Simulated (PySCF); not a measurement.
AlF, SMILES [F][Al] (connectivity only; charge and spin as stated), neutral, multiplicity 1. Geometry: PBE0-D3(BJ)/def2-TZVPD.

PySCF with TDA-B3LYP/def2-TZVPD puts the lowest singlet excitations at 5.70, 5.70, 6.68, 7.06, 7.77, 7.77 eV and the lowest triplet (TDA) at 3.30 eV.

Problem. What are the lowest singlet roots from EOM-CCSD/aug-cc-pVDZ (PySCF 2.14.0)? (Estimate from the structure and the level; the computed values follow.)

Solution. 5.50, 5.50, 6.79, 7.26, 7.95, 7.95 eV; triplets 3.26, 3.26, 5.59 eV. S1 differs by -0.20 eV (second minus first; roots are paired by order, and the bases may differ).
